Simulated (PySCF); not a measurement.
Gas-phase reaction: 4 H3SiNH2 + 2 NH → 6 NH2 + i-Si4H10

Computed with PySCF and rigid-rotor harmonic-oscillator thermochemistry at 1 bar. † marks an energy on the PBE0/def2-TZVP geometry and frequencies; other levels use their own. MP2 freezes the core. 6-31G* has spherical d functions here. Open shells (unrestricted): NH (multiplicity 3), NH2 (multiplicity 2); the rest are closed-shell singlets. H3SiNH2: computed as isolated molecules; such fragments, hydroxides, amides, oligomers or adducts are transient or little studied in the gas. MP2 isn't extrapolated to the basis-set limit; its ΔH°(298 K) is 762.3 kJ in def2-SVP and 798.0 kJ in def2-TZVPP. The harmonic model lacks anharmonicity and excited electronic states, which grow with temperature; levels with a mode under 35 cm⁻¹ are left out. Internal rotation in H3SiNH2, i-Si4H10 is treated as a harmonic vibration of one conformer, which makes the entropy rough.

ΔH° and ΔS° at 298 K: BLYP/def2-TZVP† 676 kJ, 158 J/K; HF/6-31G* 600 kJ, 156 J/K; HF/def2-TZVP† 642 kJ, 158 J/K; MP2/def2-TZVPP† 798 kJ, 158 J/K; PBE/def2-SVP 667 kJ, 167 J/K.

### Question
With the heat capacities included, give log10 K (1 bar) at 500, 600, 1200, 1400, 2500 K from BLYP/def2-TZVP†, HF/6-31G*, HF/def2-TZVP†, MP2/def2-TZVPP†, PBE/def2-SVP.

### Answer
```tsv
T (K)	BLYP/def2-TZVP†	HF/6-31G*	HF/def2-TZVP†	MP2/def2-TZVPP†	PBE/def2-SVP
500	-62.2	-54.3	-58.6	-75.0	-60.9
600	-50.4	-43.8	-47.4	-61.0	-49.2
1200	-20.8	-17.5	-19.3	-26.1	-20.0
1400	-16.7	-13.8	-15.4	-21.2	-15.9
2500	-5.9	-4.2	-5.2	-8.4	-5.3
```
